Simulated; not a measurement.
# How many bands does the GW gap of HfIN (layers cut from the bulk crystal) need?

Wanted: a G0W0 gap for HfIN (layers cut from the bulk crystal) that is converged in bands and cutoff, or an estimate of the limit.

Method: G0W0 on PBEsol, plane waves, PAW; PAW set soft_1.

### 1. The structure

The cell holds 12 atoms: 4 I, 4 Hf and 4 N. Its edges and angles: a = 3.639 Å, b = 3.639 Å, c = 57.100 Å, α = 90.0°, β = 90.0°, γ = 120.0°. It derives from HfIN. Regions: layer 1, 6 atoms (2 I, 2 Hf and 2 N); layer 2, 6 atoms (2 I, 2 Hf and 2 N). Vacuum lies along c.

Coordinates:

```cif
data_structure
_symmetry_space_group_name_H-M 'P 1'
_symmetry_Int_Tables_number 1
_cell_length_a 3.6387
_cell_length_b 3.6387
_cell_length_c 57.1000
_cell_angle_alpha 90.000
_cell_angle_beta 90.000
_cell_angle_gamma 120.000
_cell_volume 654.72
loop_
_atom_site_label
_atom_site_type_symbol
_atom_site_fract_x
_atom_site_fract_y
_atom_site_fract_z
_atom_site_occupancy
I1 I 0.60695 0.39305 0.35137 1
Hf2 Hf 0.27362 0.72638 0.38941 1
N3 N 0.94029 0.05971 0.39634 1
N4 N 0.27362 0.72638 0.42677 1
Hf5 Hf 0.94029 0.05971 0.43370 1
I6 I 0.60695 0.39305 0.47160 1
I7 I 0.94029 0.05971 0.52840 1
Hf8 Hf 0.60695 0.39305 0.56630 1
N9 N 0.27362 0.72638 0.57323 1
N10 N 0.60695 0.39305 0.60366 1
Hf11 Hf 0.27362 0.72638 0.61059 1
I12 I 0.94029 0.05971 0.64863 1
```

The structure was relaxed with PBEsol-D3(BJ). The runs that relaxed it are not among those shown. Spin-orbit coupling is left out unless a step names it. The Coulomb interaction is cut off across the vacuum.

### 2. 321 empty bands, screening to 36 eV

Now the one-shot GW correction: screening in the RPA, then the self-energy of the levels asked for. This step takes PAW set soft_1 files.

Contents of input.yaml:

```yaml
crystal:
  lattice:
    - [3.6386753935, 0.0, 0.0]
    - [-1.8193376967, 3.1511853269, 0.0]
    - [0.0, 0.0, 57.1]
  atoms:
    - { symbol: I, position: [0.6069530733, 0.3930469267, 0.3513734926] }
    - { symbol: Hf, position: [0.27361974, 0.72638026, 0.3894079724] }
    - { symbol: "N", position: [0.9402864067, 0.0597135933, 0.3963439252] }
    - { symbol: "N", position: [0.27361974, 0.72638026, 0.4267666621] }
    - { symbol: Hf, position: [0.9402864067, 0.0597135933, 0.433697563] }
    - { symbol: I, position: [0.6069530733, 0.3930469267, 0.4716045583] }
    - { symbol: I, position: [0.9402864067, 0.0597135933, 0.5283954417] }
    - { symbol: Hf, position: [0.6069530733, 0.3930469267, 0.566302437] }
    - { symbol: "N", position: [0.27361974, 0.72638026, 0.5732333379] }
    - { symbol: "N", position: [0.6069530733, 0.3930469267, 0.6036560748] }
    - { symbol: Hf, position: [0.27361974, 0.72638026, 0.6105920276] }
    - { symbol: I, position: [0.9402864067, 0.0597135933, 0.6486265074] }
  periodic: [true, true, false]
kpoints:
  mp_grid: { grid: [6, 6, 1] }
hamiltonian:
  xc: pbesol
  pseudopotentials: { kind: paw, paw: { folder: soft_1 }, xc_functional: pbe }
scf:
  occupations: { method: fixed }
gw:
  n_empty_bands: 321
  ecut_chi: 36
  qp_bands: [v4, c4]
  qp_kpoints: band_edges
  screening: { model: contour_deformation }
```

Launch:

```bash
dft run input.yaml --threads 2 --pin off --max-ram 92160MiB --backend cuda --events-out ev --progress --plain --runs-dir out --devices 1 --max-vram 13GiB
```

Numbers of over 12 decimals in the logs are rounded to 6 here.

The program printed:

```text
GPUs: using 1 of 1 available (devices: 1).
Engine: dft, x86_64-unknown-linux-gnu
Pseudopotentials: kind: paw
Pseudopotential: I, paw, valence charge 17, recommended cutoff 420 eV (normal), soft_1/I.paw
Pseudopotential: Hf, paw, valence charge 26, recommended cutoff 420 eV (normal), soft_1/Hf.paw
Pseudopotential: N, paw, valence charge 5, recommended cutoff 420 eV (normal), soft_1/N.paw
Functional definition: PBEsol
  exchange = pbesol_x
  correlation = pbesol_c
device memory: the entry about to start is reckoned to put 4.4 GiB on a device that reports 50.5 GiB free (of which the cap on the GPU budget leaves the run 13.0 GiB)
GPU FFT provider: cuFFT
GPU libraries: cuBLAS 13.8.2, cuFFT 12.4.0, cuSOLVER 12.3.4
Crystal: 12 atoms, lattice volume = 654.717 Å³
Basis set: ecut = 420 eV, 12599 PW (Γ)
Bands: 116, of which v1, the nominal top of the filled ones, is band 96 counted from 1 (95 counted from 0)
Symmetry: 12 space group operations
Space group: P-3m1 (ITA 164), of the structure as read, at distance tolerance 8.7e-5 Å
k-points: 7 of 36
Non-local potential: I, projectors of the file, l = 0: 2, l = 1: 2, l = 2: 2, l = 3: 1
Non-local potential: Hf, projectors of the file, l = 0: 3, l = 1: 2, l = 2: 2, l = 3: 3
Non-local potential: N, projectors of the file, l = 0: 2, l = 1: 2, l = 2: 1
PAW form: soft (Blöchl's): semilocal exchange-correlation on the pseudo side does not see the compensation charge
PAW frozen core: I, regenerated for the run's functional, and the local potential with it (the file was generated under x = pbe(κ = 0.804, μ = 0.219515), c = pbe(β = 0.066725))
PAW frozen core: Hf, regenerated for the run's functional, and the local potential with it (the file was generated under x = pbe(κ = 0.804, μ = 0.219515), c = pbe(β = 0.066725))
PAW frozen core: N, regenerated for the run's functional, and the local potential with it (the file was generated under x = pbe(κ = 0.804, μ = 0.219515), c = pbe(β = 0.066725))
PAW one-centre angular grid: I, 590 points (default); XC on 64 Gauss nodes
PAW one-centre angular grid: Hf, 590 points (default); XC on 64 Gauss nodes
PAW one-centre angular grid: N, 110 points (default); XC on 64 Gauss nodes
Initial density: superposition of atomic densities (neutral atoms: chi_scale 0, normalization atom)
Initial wavefunctions: pseudopotential atomic-orbital guess
GPU buffer pool allocated for 240000 grid points (all kernels)
GPU transforms: local potential and band sums: pruned to the plane-wave sphere, on 25×25×384
Functional: x = pbesol(κ = 0.804, μ = 0.123457), c = pbesol(β = 0.046)
SCF iter   1: F=—  HF=-93669.540430 eV  |F-HF|=—  |Δ(HF+E_count)|=         —  Δρ=7.24e-2  dr2=5.54e1  ethr=3.10e-3  ⟨swp⟩=6.0  Hψ=3453  notcnv=0  defer=126
preconditioner: auto → Resta (q_TF=auto, 2.224 Å⁻¹)  ε∞=2.5  [insulator: Δε(μ)=0.030 eV  Ē_g=12.919 eV  n_scr=142 (ndim 8)  ℏωp=15.9 eV  f_vac=0.641  ε∞_Penn≈2.5  vacuum switching on, ρ_ref=1.2e-2 e/Å³]
SCF iter   2: F=—  HF=-93658.220349 eV  |F-HF|=—  |Δ(HF+E_count)|=    1.13e1  Δρ=3.77e-2  dr2=1.00e1  ethr=3.10e-3  ⟨swp⟩=5.3  Hψ=1911  notcnv=0  defer=120
SCF iter   3: F=—  HF=-93656.404522 eV  |F-HF|=—  |Δ(HF+E_count)|=    1.82e0  Δρ=1.23e-2  dr2=7.04e-1  ethr=3.10e-3  ⟨swp⟩=3.6  Hψ=1524  notcnv=0  defer=119
SCF iter   4: F=—  HF=-93656.268854 eV  |F-HF|=—  |Δ(HF+E_count)|=   1.36e-1  Δρ=2.25e-3  dr2=1.55e-1  ethr=3.67e-4  ⟨swp⟩=3.3  Hψ=1552  notcnv=0  defer=122
SCF iter   5: F=—  HF=-93656.255249 eV  |F-HF|=—  |Δ(HF+E_count)|=   1.36e-2  Δρ=1.45e-3  dr2=2.50e-2  ethr=8.09e-5  ⟨swp⟩=3.7  Hψ=1381  notcnv=0  defer=123
SCF iter   6: F=—  HF=-93656.249751 eV  |F-HF|=—  |Δ(HF+E_count)|=   5.50e-3  Δρ=4.92e-4  dr2=5.14e-3  ethr=1.30e-5  ⟨swp⟩=4.3  Hψ=1583  notcnv=0  defer=126
SCF iter   7: F=—  HF=-93656.250503 eV  |F-HF|=—  |Δ(HF+E_count)|=   7.52e-4  Δρ=6.95e-4  dr2=5.00e-3  ethr=2.68e-6  ⟨swp⟩=4.0  Hψ=1748  notcnv=0  defer=126
SCF iter   8: F=—  HF=-93656.249394 eV  |F-HF|=—  |Δ(HF+E_count)|=   1.11e-3  Δρ=3.12e-4  dr2=7.96e-4  ethr=2.60e-6  ⟨swp⟩=2.6  Hψ=1114  notcnv=0  defer=126
SCF iter   9: F=—  HF=-93656.249240 eV  |F-HF|=—  |Δ(HF+E_count)|=   1.53e-4  Δρ=6.40e-5  dr2=3.48e-5  ethr=4.15e-7  ⟨swp⟩=3.0  Hψ=1431  notcnv=0  defer=126
SCF iter  10: F=—  HF=-93656.249238 eV  |F-HF|=—  |Δ(HF+E_count)|=   2.02e-6  Δρ=6.10e-5  dr2=3.42e-5  ethr=1.81e-8  ⟨swp⟩=3.9  Hψ=1987  notcnv=0  defer=121
SCF iter  11: F=—  HF=-93656.249232 eV  |F-HF|=—  |Δ(HF+E_count)|=   6.33e-6  Δρ=2.16e-5  dr2=2.50e-6  ethr=1.78e-8  ⟨swp⟩=2.7  Hψ=1395  notcnv=0  defer=119
SCF iter  12: F=—  HF=-93656.249231 eV  |F-HF|=—  |Δ(HF+E_count)|=   8.16e-7  Δρ=9.36e-6  dr2=7.06e-7  ethr=1.30e-9  ⟨swp⟩=3.3  Hψ=1799  notcnv=0  defer=119
SCF iter  13: F=—  HF=-93656.249231 eV  |F-HF|=—  |Δ(HF+E_count)|=   7.38e-8  Δρ=3.71e-6  dr2=1.18e-7  ethr=3.68e-10  ⟨swp⟩=2.9  Hψ=1455  notcnv=0  defer=119
SCF iter  14: F=-93656.249231 eV  HF=-93656.249231 eV  |F-HF|=1.94e-9  |Δ(HF+E_count)|=   2.31e-9  Δρ=1.10e-6  dr2=6.86e-9  ethr=5.21e-11  ⟨swp⟩=21.6  Hψ=5262  notcnv=0
SCF 1 converged in 14 iterations: F = -93656.249231 eV  dr2 = 6.86e-9
  greatest PAW one-centre occupation: 0.999 electrons in one spin orbital (limit 2), on the I atom at site 6 (counted from 0), in its partial waves of l = 2
device memory: the entry about to start is reckoned to put 4.9 GiB (of the 5.2 GiB reckoned in all, the device holds 0.2 GiB already) on a device that reports 50.2 GiB free (of which the cap on the GPU budget leaves the run 12.8 GiB)
NSCF: frozen V_eff on 7 k-points
the band table was solved once the SCF had ended and its energy, with any forces and stress, was formed, with the checks that follow a solve (4335 applications of the Hamiltonian). They found nothing against the state; the energy, forces and stress were not computed again (output.eigenvalues in the input reference)
device memory: the entry about to start is reckoned to put 4.8 GiB on a device that reports 50.4 GiB free (of which the cap on the GPU budget leaves the run 13.0 GiB)
NSCF: frozen V_eff on 7 k-points
G₀W₀ screening: q 1/7
[... further progress lines ...]
SCF converged after 14 iterations
Free energy (F): -93656.249231 eV
Harris-Foulkes:  -93656.249231 eV  (|F-HF|=1.94e-9)
Internal energy: -93656.249231 eV  (E = F + TS)
E sigma→0 (E₀):  -93656.249231 eV
Fermi energy:    -4.891188 eV
--- Per-component energies (eV) ---
  E_band       = -5006.534340
  E_kinetic    = 2788.833597
  E_local      = -2332403.428140  (includes V_loc(G=0)·N_el)
  E_nonlocal   = 886.785698
  E_hartree    = 1163571.318024
  E_xc         = -1726.732150
  E_vxc        = -1767.578977  (∫ρ·V_xc dr)
  E_paw        = -49618.741902  (= ΣΔE_a)
  E_vpaw       = -1653.738467  (= ΣTr[D̂ρ^β])
  E_aug_tail   = -0.006443  (compensation charges beyond the density's cutoff)
  E_ewald      = 1122838.956923
  E_core_change = 6.765163  (= ΣΔE_core)
  E_smearing   = -0.000000  (= −TS)
  E_closure    = -0.000000  (closes the sum)
  Σ components = -93656.249231   (vs F -93656.249231, Δ=0.00e0)
--- Band table (eV; the first three rows and the last of 7) ---
  k-point 0: bands = [... 92 lower, -4.9514, -4.9514, -4.8912, -4.8912, -2.8163, -2.7363, -2.7326, -2.7326, ... 16 higher]
  k-point 1: bands = [... 92 lower, -5.6052, -5.5755, -5.4214, -5.3185, -2.5962, -2.5185, -2.4539, -2.4215, ... 16 higher]
  k-point 2: bands = [... 92 lower, -6.3030, -6.1620, -6.1357, -6.0211, -2.2986, -2.2226, -2.1859, -2.1484, ... 16 higher]
  k-point 6: bands = [... 92 lower, -7.2492, -7.1361, -6.2061, -6.2061, -4.0345, -4.0345, -2.7233, -2.7233, ... 16 higher]
  ° read free of the cell's end (the report's vacuum.weakly_bound_levels)
--- G₀W₀: contour deformation, 7 samples at zero and on the imaginary axis and 2 off it, 36 q-points, 321 empty bands' worth ---
  eigenvalues of the whole cell's RPA ε∞ on this k-mesh (on a slab, of 1 + 4πα/V) = 1.3007, 3.4353, 3.4353; static W/v taken at q = 0 is 0.400600
  bands read: the sum over 417 bands ends inside a degenerate multiplet in 1 slot, whose members it reads at an even weight; the widest, k=0: bands 417 to 418 (counted from 1) at 1/2 each
  gw.qp_kpoints: band_edges: 6 of 7 stored k-points solved, in 1 pass; an edge of the gap read off the rows below is read off those points alone
    valence top: of the k-points left out ik 4 came nearest to being solved in a further pass, in band 96 (counted from 1, as in the quasiparticle table): it holds the edge there only if its correction is more favourable than any solved in that band by at least 0.692 eV; those differ by 0.365 eV
    conduction bottom: of the k-points left out ik 4 came nearest to being solved in a further pass, in band 97 (counted from 1, as in the quasiparticle table): it holds the edge there only if its correction is more favourable than any solved in that band by at least 0.983 eV; those differ by 0.493 eV
    ik  band        ε_KS         Σx   Σc(E_QP)       V_xc       Z   E_QP_lin       E_QP  E_QP is
     0    93     -4.9514   -18.4721     1.9774   -16.3795  0.7952    -5.0667    -5.0665  root
     0    94     -4.9514   -18.4721     1.9774   -16.3795  0.7952    -5.0667    -5.0665  root
     0    95     -4.8912   -18.5461     1.9950   -16.4728  0.7989    -4.9696    -4.9695  root
     0    96     -4.8912   -18.5461     1.9950   -16.4728  0.7989    -4.9696    -4.9695  root
     0    97     -2.8163    -8.3439    -3.7578   -12.8013  0.8093    -2.1101    -2.1167  root
     0    98     -2.7363    -8.5039    -3.7503   -12.9876  0.8085    -1.9956    -2.0030  root
     0    99     -2.7326   -11.1413    -4.2808   -16.6638  0.7902    -1.4626    -1.4909  root
     0   100     -2.7326   -11.1413    -4.2808   -16.6638  0.7902    -1.4626    -1.4909  root
     1    93     -5.6052   -17.7867     1.8541   -15.7907  0.7923    -5.7474    -5.7471  root
     1    94     -5.5755   -19.7085     2.5809   -17.2066  0.7835    -5.4964    -5.4963  root
     1    95     -5.4214   -18.1810     2.0183   -16.0135  0.7914    -5.5710    -5.5706  root
     1    96     -5.3185   -18.2875     2.0132   -16.1705  0.7952    -5.4223    -5.4222  root
     1    97     -2.5962   -11.0084    -4.0361   -16.2343  0.7926    -1.3814    -1.4063  root
     1    98     -2.5185   -11.1756    -4.0047   -16.3833  0.7911    -1.2896    -1.3154  root
     1    99     -2.4539   -11.6732    -4.1277   -17.0392  0.7882    -1.1865    -1.2156  root
     1   100     -2.4215   -11.7508    -4.1124   -17.1056  0.7879    -1.1497    -1.1792  root
     2    93     -6.3030   -17.6728     2.1011   -15.3337  0.7842    -6.5419    -6.5410  root
     2    94     -6.1620   -19.8284     2.7170   -17.1487  0.7804    -6.1246    -6.1246  root
     2    95     -6.1357   -18.1736     2.2428   -15.7219  0.7828    -6.3454    -6.3447  root
     2    96     -6.0211   -18.2596     2.2167   -15.8850  0.7878    -6.1793    -6.1790  root
     2    97     -2.2986   -10.8379    -3.9718   -16.0019  0.7908    -1.0803    -1.1065  root
     2    98     -2.2226   -11.7582    -4.1812   -17.2002  0.7856    -0.9295    -0.9619  root
     2    99     -2.1859   -11.0112    -3.9796   -16.2108  0.7864    -0.9359    -0.9659  root
     2   100     -2.1484   -11.9019    -4.1971   -17.3738  0.7843    -0.8390    -0.8735  root
[...]
6    93     -7.2492   -19.9268     3.2427   -16.6075  0.7577    -7.3257    -7.3258  root
     6    94     -7.1361   -19.9677     3.2044   -16.7209  0.7632    -7.1787    -7.1786  root
     6    95     -6.2061   -21.8324     3.3518   -18.6876  0.7705    -5.9997    -5.9990  root
     6    96     -6.2061   -21.8324     3.3518   -18.6876  0.7705    -5.9997    -5.9990  root
     6    97     -4.0345   -11.4345    -3.4365   -15.9882  0.7979    -2.9001    -2.9174  root
     6    98     -4.0345   -11.4345    -3.4365   -15.9882  0.7979    -2.9001    -2.9174  root
     6    99     -2.7233   -10.5839    -4.1636   -15.9006  0.7935    -1.5456    -1.5702  root
     6   100     -2.7233   -10.5839    -4.1636   -15.9006  0.7935    -1.5456    -1.5702  root
```

Run time: 50 s. Hardware: 1 × NVIDIA H100 80GB HBM3 (shared by 6 runs) with 2 threads of AMD EPYC 7R13 (Zen 3), shared host; peak memory 2.2 GiB.

The column dr2 measures how far the density is from self-consistency, as an energy; F and HF (Harris–Foulkes) agree once it is small.

This step gave:

| Quantity | Value |
| --- | --- |
| bands summed | 417 |
| plane waves in the screening matrix | 313 |
| q-points in the mesh | 36 |
| G0W0 gap on the mesh | 2.052 eV |
| k of the valence top | 0, 0, 0 |
| k of the conduction bottom | 0.3333, 0.3333, 0 |
| starting gap on the mesh | 0.8567 eV |
| Z at the valence top | 0.7989 |
| Z at the conduction bottom | 0.7979 |
| least direct G0W0 gap on the computed points | 2.853 eV |

The gap on the mesh goes from 0.86 eV to 2.05 eV, a correction of +1.20 eV. Between the two edge states, bare exchange in place of the xc potential would open the gap by 6.63 eV, and correlation takes back 5.43 eV.

### 3. 779 empty bands, screening to 65 eV

Another rung: the empty bands reach about as high as the screening cutoff, so the two stay in balance.

Edit input.yaml of step 2 so:

```diff
@@ -26,5 +26,6 @@
   occupations: { method: fixed }
+  convergence: { dr2_threshold: 1.0e-10 }
 gw:
-  n_empty_bands: 321
-  ecut_chi: 36
+  n_empty_bands: 779
+  ecut_chi: 65.0
   qp_bands: [v4, c4]
```

The program printed:

```text
GPUs: using 1 of 1 available (devices: 1).
[...]
GPU FFT provider: cuFFT
GPU libraries: cuBLAS 13.8.2, cuFFT 12.4.0, cuSOLVER 12.3.4
Crystal: 12 atoms, lattice volume = 654.717 Å³
Basis set: ecut = 420 eV, 12599 PW (Γ)
Bands: 116, of which v1, the nominal top of the filled ones, is band 96 counted from 1 (95 counted from 0)
[... 1 set-up line left out ...]
[...]
k-points: 7 of 36
[...]
GPU buffer pool allocated for 240000 grid points (all kernels)
[...]
SCF iter   1: F=—  HF=-93669.540430 eV  |F-HF|=—  |Δ(HF+E_count)|=         —  Δρ=7.24e-2  dr2=5.54e1  ethr=3.10e-3  ⟨swp⟩=6.0  Hψ=3453  notcnv=0  defer=126
[...]
SCF iter  18: F=-93656.249231 eV  HF=-93656.249231 eV  |F-HF|=6.98e-10  |Δ(HF+E_count)|=  5.09e-10  Δρ=2.94e-8  dr2=9.38e-12  ethr=1.00e-12  ⟨swp⟩=2.6  Hψ=1453  notcnv=0
SCF 1 converged in 18 iterations: F = -93656.249231 eV  dr2 = 9.38e-12
[...]
NSCF: frozen V_eff on 7 k-points
[...]
G₀W₀ screening: q 1/7
[... further progress lines ...]
SCF converged after 18 iterations
Free energy (F): -93656.249231 eV
[...]
Internal energy: -93656.249231 eV  (E = F + TS)
E sigma→0 (E₀):  -93656.249231 eV
Fermi energy:    -4.891104 eV
[...]
--- Band table (eV; the first three rows and the last of 7) ---
  k-point 0: bands = [... 92 lower, -4.9513, -4.9513, -4.8911, -4.8911, -2.8162, -2.7362, -2.7325, -2.7325, ... 16 higher]
  k-point 1: bands = [... 92 lower, -5.6051, -5.5754, -5.4213, -5.3184, -2.5961, -2.5184, -2.4538, -2.4215, ... 16 higher]
  k-point 2: bands = [... 92 lower, -6.3029, -6.1619, -6.1357, -6.0210, -2.2985, -2.2226, -2.1858, -2.1483, ... 16 higher]
  k-point 6: bands = [... 92 lower, -7.2491, -7.1360, -6.2060, -6.2060, -4.0344, -4.0344, -2.7232, -2.7232, ... 16 higher]
  ° read free of the cell's end (the report's vacuum.weakly_bound_levels)
[...]
0    93     -4.9513   -18.4721     1.6187   -16.3795  0.7881    -5.4284    -5.4252  root
     0    94     -4.9513   -18.4721     1.6187   -16.3795  0.7881    -5.4284    -5.4252  root
     0    95     -4.8911   -18.5461     1.6316   -16.4728  0.7916    -5.3354    -5.3328  root
     0    96     -4.8911   -18.5461     1.6316   -16.4728  0.7916    -5.3354    -5.3328  root
     0    97     -2.8162    -8.3439    -3.9101   -12.8013  0.8053    -2.2650    -2.2689  root
     0    98     -2.7362    -8.5039    -3.9133   -12.9876  0.8044    -2.1616    -2.1659  root
     0    99     -2.7325   -11.1413    -4.5831   -16.6638  0.7845    -1.7780    -1.7931  root
     0   100     -2.7325   -11.1413    -4.5831   -16.6638  0.7845    -1.7780    -1.7931  root
[...]
6    97     -4.0344   -11.4345    -3.6958   -15.9882  0.7923    -3.1663    -3.1766  root
     6    98     -4.0344   -11.4345    -3.6958   -15.9882  0.7923    -3.1663    -3.1766  root
     6    99     -2.7232   -10.5839    -4.4372   -15.9006  0.7886    -1.8297    -1.8438  root
     6   100     -2.7232   -10.5839    -4.4372   -15.9006  0.7886    -1.8297    -1.8438  root
```

The job ended after 1.7 min (1 × NVIDIA H100 80GB HBM3 (shared by 6 runs) with 2 threads; peak memory 3.6 GiB).

Numbers from this step:

| Item | Value |
| --- | --- |
| bands summed | 875 |
| plane waves in the screening matrix | 825 |
| q-points in the mesh | 36 |
| G0W0 gap on the mesh | 2.156 eV |
| k of the valence top | 0, 0, 0 |
| k of the conduction bottom | 0.3333, 0.3333, 0 |
| starting gap on the mesh | 0.8567 eV |
| Z at the valence top | 0.7916 |
| Z at the conduction bottom | 0.7923 |
| least direct G0W0 gap on the computed points | 3.064 eV |

Against the run with 6×6×1 mesh, 321 empty bands, screening to 36 eV, PAW set soft_1 files, the gap moves by +0.10 eV.

### 4. Convergence and cost

Times are wall times on 1 × NVIDIA H100 80GB HBM3 (shared by 6 runs) with 2 threads of AMD EPYC 7R13 (Zen 3), shared host, good to a factor of about two.

```csv
mesh,files,frequency,bands summed,cutoff (eV),start (eV),G0W0 (eV),time,host memory (GiB)
6×6×1,PAW set soft_1,contour deformation,417,36,0.857,2.052,50 s,2.2
6×6×1,PAW set soft_1,contour deformation,875,65,0.857,2.156,1.7 min,3.6
```

How the two edges are built up, in eV (the quasiparticle level is the starting level plus Σx plus Σc less Vxc):

```csv
run,edge,start,Σx,Σc,Vxc,Z,QP
417 bands,valence top,-4.89,-18.55,2.00,-16.47,0.80,-4.97
417 bands,conduction bottom,-4.03,-11.43,-3.44,-15.99,0.80,-2.92
875 bands,valence top,-4.89,-18.55,1.63,-16.47,0.79,-5.33
875 bands,conduction bottom,-4.03,-11.43,-3.70,-15.99,0.79,-3.18
```

### 5. Outcome

| Quantity | Value |
| --- | --- |
| 417 bands, 36 eV | 2.052 eV |
| 875 bands, 65 eV | 2.156 eV |
| estimated limit in bands and cutoff | 2.25 eV |
| mesh and start | 6×6×1, PBEsol |

In words: A line in one over the bands through the two rungs gives 2.25 eV, +0.09 eV from the top rung; with two points alone it is an unchecked estimate. The rungs stand 0.20 eV (417 bands) and 0.09 eV (875 bands) from it. From 417 to 875 bands the gap moves by +0.10 eV. Σc changes by −0.36 eV at the valence top and −0.26 eV at the conduction bottom, so the levels themselves move more than the gap between them. The mesh in the plane is coarse for a sheet; gap and any exciton binding can still move on denser ones. The many-body steps are scalar-relativistic: spin-orbit coupling is not in them.

[Paths, hosts, dates, memory and timing lines, banners, echoed tables and standing remarks are left out of the program output.]

[Logs are printed without paths, hosts, clocks, repeated set-up lines and the standing remarks that a program may print on its own settings, such as how far it seeks lower states.]

[Runs of the session that timed out or met a known fault of the program may be left out.]

[Cells called generated may have been cut or substituted from an entry of the Crystallography Open Database or the Materials Project.]

[Hosts, paths, dates, database ids (printed as entryN), source tags and the programs' standing remarks are cut or masked in the printed files.]
